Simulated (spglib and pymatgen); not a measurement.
Input:

```
CELL_PARAMETERS angstrom
     -2.20103     2.20103     4.84105
      2.20103    -2.20103     4.84105
      2.20103     2.20103    -4.84105
ATOMIC_POSITIONS crystal
  La 0.57190 0.57190 0.00000
  Ni 0.23409 0.23409 0.00000
  Ge 0.82993 0.32993 0.50000
  Ge 0.32993 0.82993 0.50000
  Ge 0.99096 0.99096 0.00000
```

**Question.** Reduce this cell to its standard setting and name the space group.

**Answer.** Tetragonal, point group 4mm, Pearson symbol tI10; the primitive cell holds 5 atoms. Sites, in one of the equivalent choices of origin:

Space group I4mm (No. 107); a = b = 4.402 Å, c = 9.682 Å, α = β = γ = 90.00°

| atom | site | symmetry | x | y | z |
|---|---|---|---|---|---|
| La | 2a | 4mm | 0.0000 | 0.0000 | 0.5719 |
| Ni | 2a | 4mm | 0.0000 | 0.0000 | 0.2341 |
| Ge | 4b | 2mm. | 0.0000 | 0.5000 | 0.3299 |
| Ge | 2a | 4mm | 0.0000 | 0.0000 | 0.9910 |

Structure: Materials Project mp-1207245, relaxed with DFT. Worked out with spglib and pymatgen to 0.01 Å.
